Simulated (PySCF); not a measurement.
Gas-phase reaction: Si(OH)4 + Si → 2 SiO + 2 H2O

Method: PySCF energies plus ideal-gas RRHO corrections (1 bar). † marks an energy on the PBE0/def2-TZVP geometry and frequencies; other levels use their own. 6-31G* has spherical d functions here. Open shells (unrestricted): Si (multiplicity 3); the rest are closed-shell singlets. Spin-orbit splitting is ignored; it lowers the true energy and changes the entropy of Si.

M06-2X/def2-TZVP† gives ΔH°(298 K) = 260 kJ.

Question: What do HF/6-31G*, PBE0/def2-SVP†, PBE0/def2-QZVP† give?

Answer: HF/6-31G*: 364 kJ; PBE0/def2-SVP†: 265 kJ; PBE0/def2-QZVP†: 245 kJ. For scale, ΔH°(298 K) is 260 kJ at this level, 214 kJ at ωB97M-V/def2-TZVP†, and runs from 55 to 377 kJ over the 20 levels computed.
